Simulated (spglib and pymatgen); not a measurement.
```yaml
crystal:
  lattice:
    - [2.13062, 1.23011, 8.02982]
    - [-2.13062, 1.23011, 8.02982]
    - [0.00000, -2.46023, 8.02982]
  atoms:
    - { symbol: Cs, position: [0.00000, 0.00000, 0.00000] }
    - { symbol: Eu, position: [0.50000, 0.50000, 0.50000] }
    - { symbol: S, position: [0.77214, 0.77214, 0.77214] }
    - { symbol: S, position: [0.22786, 0.22786, 0.22786] }
```

Task: Compute the reciprocal basis b1, b2, b3 (a_i·b_j = 2π δ_ij).

Result: rows in 1/Å:
```
 1.4745   0.8513   0.2608
-1.4745   0.8513   0.2608
 0.0000  -1.7026   0.2608
```

Zone volume 1.964 Å⁻³.

Task: How many irreducible k-points remain of a Γ-centred 12×12×12 mesh, with time reversal?

Result: 189 of 1728.

Task: Which high-symmetry points and path would a band plot use?

Result: Several could match; the one computed here: the path of Hinuma et al. (seekpath, lattice type hR1): Γ–T, T–H_2, H_0–L, L–Γ, Γ–S_0, S_2–F, F–Γ.

```csv
point,k1,k2,k3
Γ,0.0000,0.0000,0.0000
T,0.5000,0.5000,0.5000
H_2,0.8177,0.1823,0.5000
H_0,0.5000,-0.1823,0.1823
L,0.5000,0.0000,0.0000
S_0,0.3412,-0.3412,0.0000
S_2,0.6588,0.0000,0.3412
F,0.5000,0.0000,0.5000
```

Structure: Materials Project mp-1076928, relaxed with DFT. Analysis: spglib and pymatgen, 0.01 Å.
